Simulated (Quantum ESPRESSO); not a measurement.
Checking a run of Quantum ESPRESSO on a (001) slab of Co (cut from a parent of space group no. 194; 4 atoms in the cell). The aim is a self-consistent single point with DFT, PBE, plane waves, PSlibrary PAW (PBE) pseudopotentials.

Input as run:

```fortran
&CONTROL
  calculation = 'scf'
  prefix = 'run'
  outdir = './work'
  pseudo_dir = './'
  tprnfor = .true.
  tefield = .true.
  dipfield = .true.
/
&SYSTEM
  ibrav = 4
  celldm(1) = 4.5851129832
  celldm(3) = 7.445832036196
  nat = 4
  ntyp = 1
  ecutwfc = 50
  ecutrho = 300
  occupations = 'smearing'
  smearing = 'cold'
  degauss = 0.0099958
  nspin = 2
  starting_magnetization(1) = 0.333
  edir = 3
  emaxpos = 0.970
  eopreg = 0.05
  eamp = 0.0
/
&ELECTRONS
  conv_thr = 1.0d-2
  mixing_beta = 0.3
  mixing_mode = 'local-TF'
/
ATOMIC_SPECIES
Co    58.9332  Co.pbe-n-kjpaw_psl.1.0.0.UPF
ATOMIC_POSITIONS {crystal}
Co    0.0000000000    0.0000000000    0.6678860000
Co    0.0000000000    0.0000000000    0.4440360000
Co    0.3333333333    0.6666666667    0.3321140000
Co    0.6666666667    0.3333333333    0.5559640000
K_POINTS {automatic}
8 8 1  0 0 0
```

The program printed (abridged):

```
     Presently no symmetry can be used with electric field

     file Co.pbe-n-kjpaw_psl.1.0.0.UPF: wavefunction(s)  4S 3D renormalized
     G-vector sticks info
     --------------------
     sticks:   dense  smooth     PW     G-vecs:    dense   smooth      PW
   [... lines left out ...]
                       cart. coord. in units 2pi/alat
        k(    1) = (   0.0000000   0.0000000   0.0000000), wk =   0.0156250
        k(    2) = (   0.0000000   0.1443376   0.0000000), wk =   0.0312500
        k(    3) = (   0.0000000   0.2886751   0.0000000), wk =   0.0312500
   [... 31 lines left out ...]

     Dense  grid:    54657 G-vectors     FFT dimensions: (  25,  25, 192)

     Smooth grid:    29739 G-vectors     FFT dimensions: (  24,  24, 160)

     Initial potential from superposition of free atoms

     starting charge      35.9989, renormalised to      36.0000

     negative rho (up, down):  7.074E-05 3.540E-05

     Adding external electric field

     Computed dipole along edir(3) :
        Dipole               -0.0000 Ry au,         -0.0000 Debye
        Dipole field         -0.0000 Ry au,

        Potential amp.        0.0000 Ry
        Total length         32.4330 bohr

     Adding external electric field

     Computed dipole along edir(3) :
        Dipole               -0.0000 Ry au,         -0.0000 Debye
        Dipole field         -0.0000 Ry au,

        Potential amp.        0.0000 Ry
        Total length         32.4330 bohr
     Self-consistent Calculation

     iteration #  1     ecut=    50.00 Ry     beta= 0.30

     negative rho (up, down):  5.456E-07 3.770E-08

     Adding external electric field

     Computed dipole along edir(3) :
        Dipole                0.0014 Ry au,          0.0034 Debye
        Dipole field          0.0000 Ry au,

        Potential amp.       -0.0018 Ry
        Total length         32.4330 bohr

     Adding external electric field

     Computed dipole along edir(3) :
        Dipole                0.0014 Ry au,          0.0034 Debye
        Dipole field          0.0000 Ry au,

   [... lines left out ...]

     Adding external electric field

     Computed dipole along edir(3) :
        Dipole                0.3218 Ry au,          0.8179 Debye
        Dipole field          0.0065 Ry au,

        Potential amp.       -0.4220 Ry
        Total length         32.4330 bohr

     Magnetic moment per site  (integrated on atomic sphere of radius R)
     atom   1 (R=0.413)  charge=  7.4303  magn=  1.7527
     atom   2 (R=0.413)  charge=  7.5490  magn=  1.5922
     atom   3 (R=0.413)  charge=  7.4668  magn=  1.7268
     atom   4 (R=0.413)  charge=  7.5322  magn=  1.6000
     End of self-consistent calculation

     the Fermi energy is     3.8767 ev

!    total energy              =    -648.10572725 Ry
     estimated scf accuracy    <       0.00939377 Ry
     smearing contrib. (-TS)   =       0.00039076 Ry
     internal energy E=F+TS    =    -648.10611801 Ry

     electric field correction =       0.00209340 Ry

     total magnetization       =     6.33 Bohr mag/cell
     absolute magnetization    =     7.08 Bohr mag/cell

     convergence has been achieved in  12 iterations

     negative rho (up, down):  1.045E-04 2.825E-05

     Forces acting on atoms (cartesian axes, Ry/au):

     atom    1 type  1   force =     0.00015738   -0.00028981   -0.12858360
     atom    2 type  1   force =    -0.00040327    0.00021105    0.02118657
     atom    3 type  1   force =     0.00085013    0.00000155    0.05151471
     atom    4 type  1   force =    -0.00060424    0.00007720    0.05588232

     Total force =     0.150866     Total SCF correction =     0.593770
     SCF correction compared to forces is large: reduce conv_thr to get better values

   JOB DONE.
```

### Question
Can these results be used? Check the input.

### Answer
The run is not sound. The fault is a convergence threshold that is too loose. A loop that stops early leaves an energy error of second order in the density error, but errors of first order in forces and stress. To fix it, tighten the threshold. The run converged in 12 iterations without an error; against the sound input the free energy goes up by 24.9 meV/atom, the largest force goes from 0.651 to 3.306 eV/Å and the size of the net moment stays at 1.58 μB/atom. The full log also holds: “SCF correction compared to forces is large: reduce conv_thr to get better values”.

The sound input it was made from differs as follows (other fixes are possible):
```diff
-  conv_thr = 1.0d-2
+  conv_thr = 1.0d-10
```

With that input, the run converged in 47 iterations: free energy E − TS -8818.0271 eV; Fermi level (on the code's own zero) 4.02 eV; largest force (vector length) 0.651 eV/Å; size of the cell's spin moment 6.33 μB; site moments (μB, in the program's spheres or projections) Co 1.74, Co 1.58, Co 1.76, Co 1.56 (DFT, PBE, plane waves, PSlibrary PAW (PBE) pseudopotentials).

On the sound input: the starting cell comes from a database of computed structures (which also holds hypothetical and non-ambient phases and stackings), without a prior relaxation at this level. The slab is cut from that crystal, and its faces are unrelaxed. Its lattice was rescaled in the plane by a random factor within 2.5 % of one. The magnetic order is the one reached from the typed start; others were not searched systematically.
